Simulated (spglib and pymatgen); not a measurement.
# Nb₃Si₂ structure problem

```xyz
10
Lattice="6.7456 0.0000 0.0000 0.0000 6.7456 0.0000 0.0000 0.0000 3.5214" Properties=species:S:1:pos:R:3 pbc="T T T"
Nb     3.3728     3.3728     0.0000
Nb     0.0000     0.0000     0.0000
Nb     4.5293     1.1565     1.7607
Nb     2.2163     5.5891     1.7607
Nb     5.5891     4.5293     1.7607
Nb     1.1565     2.2163     1.7607
Si     0.8585     4.2313     0.0000
Si     5.8871     2.5143     0.0000
Si     2.5143     0.8585     0.0000
Si     4.2313     5.8871     0.0000
```

Task: Find the space group, the conventional cell and the occupied Wyckoff positions.

Result: Tetragonal, point group 4/mmm, Pearson symbol tP10; the primitive cell holds 10 atoms. Sites, in one of the equivalent choices of origin:

Space group P4/mbm (No. 127); a = b = 6.7456 Å, c = 3.5214 Å, α = β = γ = 90.00°

| atom | site | symmetry | x | y | z |
|---|---|---|---|---|---|
| Nb | 2a | 4/m.. | 0.0000 | 0.0000 | 0.0000 |
| Nb | 4h | m.2m | 0.1714 | 0.3286 | 0.5000 |
| Si | 4g | m.2m | 0.3727 | 0.1273 | 0.0000 |

Structure: Materials Project mp-1078996, relaxed with DFT. (spglib and pymatgen; tolerance 0.01 Å.)
